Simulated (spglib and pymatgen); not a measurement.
**Hf2As in Pnnm**

Space group Pnnm (No. 58); a = 12.5599 Å, b = 15.5160 Å, c = 3.6645 Å, α = 90.00°, β = 90.00°, γ = 90.00°

```
atom  site  symmetry       x       y       z
----  ----  --------  ------  ------  ------
Hf      4g       ..m  0.1514  0.0218  0.0000
Hf      4g       ..m  0.0927  0.2553  0.0000
Hf      4g       ..m  0.5833  0.0756  0.0000
Hf      4g       ..m  0.4713  0.3931  0.0000
Hf      4g       ..m  0.1923  0.7926  0.0000
Hf      4g       ..m  0.1175  0.5799  0.0000
As      4g       ..m  0.4345  0.2100  0.0000
As      4g       ..m  0.2435  0.4130  0.0000
As      4g       ..m  0.1860  0.1496  0.5000
```

Q: Expand the sites to the full conventional cell.

A: 36 atoms, in fractional coordinates:

```json
[
 {"atom": "Hf", "x": "0.1514", "y": "0.0218", "z": "0.0000"},
 {"atom": "Hf", "x": "0.3486", "y": "0.5218", "z": "0.5000"},
 {"atom": "Hf", "x": "0.6514", "y": "0.4782", "z": "0.5000"},
 {"atom": "Hf", "x": "0.8486", "y": "0.9782", "z": "0.0000"},
 {"atom": "Hf", "x": "0.0927", "y": "0.2553", "z": "0.0000"},
 {"atom": "Hf", "x": "0.4073", "y": "0.7553", "z": "0.5000"},
 {"atom": "Hf", "x": "0.5927", "y": "0.2447", "z": "0.5000"},
 {"atom": "Hf", "x": "0.9073", "y": "0.7447", "z": "0.0000"},
 {"atom": "Hf", "x": "0.0833", "y": "0.4244", "z": "0.5000"},
 {"atom": "Hf", "x": "0.4167", "y": "0.9244", "z": "0.0000"},
 {"atom": "Hf", "x": "0.5833", "y": "0.0756", "z": "0.0000"},
 {"atom": "Hf", "x": "0.9167", "y": "0.5756", "z": "0.5000"},
 {"atom": "Hf", "x": "0.0287", "y": "0.8931", "z": "0.5000"},
 {"atom": "Hf", "x": "0.4713", "y": "0.3931", "z": "0.0000"},
 {"atom": "Hf", "x": "0.5287", "y": "0.6069", "z": "0.0000"},
 {"atom": "Hf", "x": "0.9713", "y": "0.1069", "z": "0.5000"},
 {"atom": "Hf", "x": "0.1923", "y": "0.7926", "z": "0.0000"},
 {"atom": "Hf", "x": "0.3077", "y": "0.2926", "z": "0.5000"},
 {"atom": "Hf", "x": "0.6923", "y": "0.7074", "z": "0.5000"},
 {"atom": "Hf", "x": "0.8077", "y": "0.2074", "z": "0.0000"},
 {"atom": "Hf", "x": "0.1175", "y": "0.5799", "z": "0.0000"},
 {"atom": "Hf", "x": "0.3825", "y": "0.0799", "z": "0.5000"},
 {"atom": "Hf", "x": "0.6175", "y": "0.9201", "z": "0.5000"},
 {"atom": "Hf", "x": "0.8825", "y": "0.4201", "z": "0.0000"},
 {"atom": "As", "x": "0.0655", "y": "0.7100", "z": "0.5000"},
 {"atom": "As", "x": "0.4345", "y": "0.2100", "z": "0.0000"},
 {"atom": "As", "x": "0.5655", "y": "0.7900", "z": "0.0000"},
 {"atom": "As", "x": "0.9345", "y": "0.2900", "z": "0.5000"},
 {"atom": "As", "x": "0.2435", "y": "0.4130", "z": "0.0000"},
 {"atom": "As", "x": "0.2565", "y": "0.9130", "z": "0.5000"},
 {"atom": "As", "x": "0.7435", "y": "0.0870", "z": "0.5000"},
 {"atom": "As", "x": "0.7565", "y": "0.5870", "z": "0.0000"},
 {"atom": "As", "x": "0.1860", "y": "0.1496", "z": "0.5000"},
 {"atom": "As", "x": "0.3140", "y": "0.6496", "z": "0.0000"},
 {"atom": "As", "x": "0.6860", "y": "0.3504", "z": "0.0000"},
 {"atom": "As", "x": "0.8140", "y": "0.8504", "z": "0.5000"}
]
```

Coordinates from mp-1199529 of the Materials Project (computed, not measured). Analysis: spglib and pymatgen, 0.01 Å.
